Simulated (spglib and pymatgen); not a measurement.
## TbMgAu structure problem

```
TbMgAu
1.0
    7.58930     0.00000     0.00000
   -3.79465     6.57253     0.00000
    0.00000     0.00000     4.08238
Tb Mg Au
3 3 3
Direct
  0.58653   0.00000   0.00000
  0.41347   0.41347   0.00000
  0.00000   0.58653   0.00000
  0.24322   0.00000   0.50000
  0.75678   0.75678   0.50000
  0.00000   0.24322   0.50000
  0.33333   0.66667   0.50000
  0.66667   0.33333   0.50000
  0.00000   0.00000   0.00000
```

Problem. Give the reciprocal lattice vectors (with 2π) and the volume of the Brillouin zone.

Solution. rows in 1/Å:
```
0.8279  0.4780  0.0000
0.0000  0.9560  0.0000
0.0000  0.0000  1.5391
```

Zone volume 1.218 Å⁻³.

Problem. Reduce the Γ-centred 4×4×6 Monkhorst–Pack mesh by symmetry and time reversal: how many points are left?

Solution. 16 of 96.

Problem. Give a standard band path and its points in this reciprocal basis.

Solution. One answer among several that fit: the path of Hinuma et al. (seekpath, lattice type hP2): Γ–M, M–K, K–Γ, Γ–A, A–L, L–H, H–A, L–M, H–K.

| point | k1 | k2 | k3 |
|---|---|---|---|
| Γ | 0.0000 | 0.0000 | 0.0000 |
| M | 0.5000 | 0.0000 | 0.0000 |
| K | 0.3333 | 0.3333 | 0.0000 |
| A | 0.0000 | 0.0000 | 0.5000 |
| L | 0.5000 | 0.0000 | 0.5000 |
| H | 0.3333 | 0.3333 | 0.5000 |

Coordinates from mp-1205820 of the Materials Project (computed, not measured). Analysis: spglib and pymatgen, 0.01 Å.
